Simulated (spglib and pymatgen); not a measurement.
# ZnGeAs2 in I-42d

```cif
data_As8Ge4Zn4
_chemical_formula_sum 'Zn4 Ge4 As8'
_space_group_name_H-M_alt 'I-42d'
_space_group_IT_number 122
_space_group_name_Hall 'I -4 2bw'
_cell_length_a 5.67320
_cell_length_b 5.67320
_cell_length_c 11.20921
_cell_angle_alpha 90.000
_cell_angle_beta 90.000
_cell_angle_gamma 90.000
loop_
_atom_site_label
_atom_site_type_symbol
_atom_site_symmetry_multiplicity
_atom_site_Wyckoff_symbol
_atom_site_fract_x
_atom_site_fract_y
_atom_site_fract_z
_atom_site_occupancy
Zn1 Zn 4 a 0.00000 0.00000 0.00000 1
Ge1 Ge 4 b 0.00000 0.00000 0.50000 1
As1 As 8 d 0.25000 0.24877 0.37500 1
```

**Question.** How many optical modes are there at Γ, of which symmetry, and which show in IR and Raman spectra?

**Answer.** Point group -42m, 8 atoms in the primitive cell, 24 modes. Γ = A1 + 2A2 + 3B1 + 4B2 + 7E. Acoustic: B2 + E. IR active: 3B2 + 6E. Raman active: A1 + 3B1 + 3B2 + 6E. Silent: 2A2. (Labels as in phonopy's character tables, standard setting.)

Coordinates from mp-4008 of the Materials Project (computed, not measured). Worked out with spglib and pymatgen to 0.01 Å.
